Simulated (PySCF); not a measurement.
Gas-phase reaction: 2 CF3 ⇌ C2F4 + 2 F

Computed with PySCF (xtb for GFN2) and rigid-rotor harmonic-oscillator thermochemistry at 1 bar. The comparison is the NASA 1993 polynomial table, which mixes measured and estimated data. After a fit of one offset per element over all species, the range-separated, M06-2X, PBE0/def2-QZVP and CCSD(T)/def2-TZVPP enthalpies, where run, lie to one side of the table for C2F4 (-34 kJ/mol): a fault of the table's entry, another state or a shared error of the levels is possible; this was not checked at source. † marks an energy on the PBE0/def2-TZVP geometry and frequencies; other levels use their own. MP2 and CCSD(T) freeze the core. Open shells (unrestricted): CF3 (multiplicity 2), F (multiplicity 2, electronic degeneracy 6); the rest are closed-shell singlets. GFN2 has no spin-polarisation term. Spin-orbit splitting is ignored; it lowers the true energy and changes the entropy of F. B3LYP is the form with VWN-RPA correlation. MP2 isn't extrapolated to the basis-set limit; its ΔH°(298 K) is 448.1 kJ in def2-SVP and 456.5 kJ in def2-TZVPP. CCSD(T) isn't extrapolated to the basis-set limit; its ΔH°(298 K) is 403.7 kJ in def2-SVP and 411.1 kJ in def2-TZVPP. The harmonic model lacks anharmonicity and excited electronic states, which grow with temperature; levels with a mode under 35 cm⁻¹ are left out. The table's entry may be an old estimate for CF3, C2F4 (not checked at source).

```json
[
 {"level": "table", "ΔH°(298 K), kJ": "440.8", "minus table": "-", "ΔG°(600 K), kJ": "385.7"},
 {"level": "B3LYP/def2-TZVP†", "ΔH°(298 K), kJ": "427.9", "minus table": "-12.9", "ΔG°(600 K), kJ": "371.3"},
 {"level": "CCSD(T)/def2-SVP†", "ΔH°(298 K), kJ": "403.7", "minus table": "-37.1", "ΔG°(600 K), kJ": "347.1"},
 {"level": "GFN2-xTB", "ΔH°(298 K), kJ": "272.6", "minus table": "-168.2", "ΔG°(600 K), kJ": "215.9"},
 {"level": "M06-2X/def2-TZVP†", "ΔH°(298 K), kJ": "432.7", "minus table": "-8.1", "ΔG°(600 K), kJ": "376.0"},
 {"level": "MP2/def2-TZVPP†", "ΔH°(298 K), kJ": "456.5", "minus table": "15.7", "ΔG°(600 K), kJ": "399.8"},
 {"level": "r2SCAN/def2-TZVP†", "ΔH°(298 K), kJ": "466.1", "minus table": "25.3", "ΔG°(600 K), kJ": "409.5"},
 {"level": "LDA/def2-TZVP†", "ΔH°(298 K), kJ": "573.2", "minus table": "132.4", "ΔG°(600 K), kJ": "516.6"}
]
```
